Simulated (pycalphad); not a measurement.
Source of the numbers: pycalphad with the COST 507 light-alloy database (1999); pressure 1 atm. The data set is of 1999 and partly superseded. Phase fractions are per mole of atoms.

Task: Compare equilibrium and Scheil-Gulliver solidification of Al-61.2Zn (at.%).

Result: Both start at the liquidus, 759 K. In full equilibrium the last liquid goes at 674 K (range 85 K), and at 650 K the alloy holds fcc. With no diffusion in the solid (Scheil-Gulliver, steps of 2 K) the liquid lasts to an invariant point at 654 K (range 105 K), where the last 0.41 of it freezes; the solid then holds fcc 0.71, hcp (Zn) 0.29.

| last step ahead of the change, T (K) | liquid left there | liquid composition there (at.%) | solids forming below it |
|---|---|---|---|
| 759 | 1.00 | 61.2 Zn | fcc |
| 654 | 0.41 | 88.4 Zn | fcc + hcp (Zn) |
Solids once formed stay as they are in this model, so peritectic reactions do not proceed; the changes are located to one step.
